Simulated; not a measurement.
Rows from a G0W0 calculation on ZnSe (Stilleite) (G0W0 on PBE, plane waves, PAW; 6×6×6 mesh, 135 empty bands, screening to 120 eV, hard PAW files), in eV. Spin-orbit coupling is left out.

```csv
row,Σx,Σc,Vxc,Z
A,-9.78,-3.69,-13.80,0.79
B,-21.81,2.18,-18.89,0.76
C,-6.98,-4.39,-11.66,0.77
```

**Question.** Which rows are filled states and which are empty ones, and how can one tell?

Filled: B. Empty: A and C. The sign of Σc tells: for a filled state bare exchange, which holds its interaction with itself, lies below Vxc (Σx − Vxc is -2.9 eV or lower here) and screening gives part back as a positive Σc. For an empty state Σx lies above Vxc (+4.0 eV or more) and the Coulomb hole leaves Σc negative.

The run (G0W0, PBE, ZnSe, 2 atoms, k-mesh 6×6×6, cutoff 660 eV, 135 empty bands, screening cutoff 120 eV, contour deformation) took 30 s on 1 × NVIDIA H100 80GB HBM3 (shared by up to 6 runs) with 3 threads of AMD EPYC 7R13 (Zen 3), shared host.

[Paths, hosts, dates, memory and timing lines, banners, echoed tables and standing remarks are left out of the program output.]

[Logs are printed without paths, hosts, clocks, repeated set-up lines and the standing remarks that a program may print on its own settings, such as how far it seeks lower states.]

[Runs of the session that timed out or met a known fault of the program may be left out.]

[Cells called generated may have been cut or substituted from an entry of the Crystallography Open Database or the Materials Project.]

[Hosts, paths, dates, database ids (printed as entryN), source tags and the programs' standing remarks are cut or masked in the printed files.]
